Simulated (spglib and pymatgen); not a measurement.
Space group Pbam (No. 55); a = 8.264 Å, b = 18.633 Å, c = 3.785 Å, α = 90.00°, β = 90.00°, γ = 90.00°

| atom | site | symmetry | x | y | z |
|---|---|---|---|---|---|
| Nd | 4g | ..m | 0.1171 | 0.4157 | 0.0000 |
| Nd | 4g | ..m | 0.2418 | 0.2220 | 0.0000 |
| Nd | 2a | ..2/m | 0.0000 | 0.0000 | 0.0000 |
| In | 4h | ..m | 0.4306 | 0.3507 | 0.5000 |
| In | 4h | ..m | 0.2891 | 0.0705 | 0.5000 |
| Pt | 4h | ..m | 0.0195 | 0.3037 | 0.5000 |

**Question.** Expand the sites to the full conventional cell.

**Answer.** 22 atoms, in fractional coordinates:

| atom | x | y | z |
|---|---|---|---|
| Nd | 0.1171 | 0.4157 | 0.0000 |
| Nd | 0.3829 | 0.9157 | 0.0000 |
| Nd | 0.6171 | 0.0843 | 0.0000 |
| Nd | 0.8829 | 0.5843 | 0.0000 |
| Nd | 0.2418 | 0.2220 | 0.0000 |
| Nd | 0.2582 | 0.7220 | 0.0000 |
| Nd | 0.7418 | 0.2780 | 0.0000 |
| Nd | 0.7582 | 0.7780 | 0.0000 |
| Nd | 0.0000 | 0.0000 | 0.0000 |
| Nd | 0.5000 | 0.5000 | 0.0000 |
| In | 0.0694 | 0.8507 | 0.5000 |
| In | 0.4306 | 0.3507 | 0.5000 |
| In | 0.5694 | 0.6493 | 0.5000 |
| In | 0.9306 | 0.1493 | 0.5000 |
| In | 0.2109 | 0.5705 | 0.5000 |
| In | 0.2891 | 0.0705 | 0.5000 |
| In | 0.7109 | 0.9295 | 0.5000 |
| In | 0.7891 | 0.4295 | 0.5000 |
| Pt | 0.0195 | 0.3037 | 0.5000 |
| Pt | 0.4805 | 0.8037 | 0.5000 |
| Pt | 0.5195 | 0.1963 | 0.5000 |
| Pt | 0.9805 | 0.6963 | 0.5000 |

Coordinates from mp-1210100 of the Materials Project (computed, not measured). Worked out with spglib and pymatgen to 0.01 Å.
